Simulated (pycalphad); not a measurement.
Source of the numbers: pycalphad with the COST 507 light-alloy database (1999); pressure 1 atm. The data set is of 1999 and partly superseded.

## Zr-78.91Sn (wt.%): equilibrium cooling sequence

```csv
T (K),phases above,phases below
1596.7,liquid,liquid + SN3ZR5
1433.4,liquid + SN3ZR5,liquid + SN2ZR
502.0,liquid + SN2ZR,bct (Sn) + SN2ZR
```

Changes were sought between steps of 75 K, so a narrower field can be missed.

Database names, with the compositions (at.%) that they take in these runs: SN3ZR5: Zr 62 Sn 38; SN2ZR: Sn 67 Zr 33.
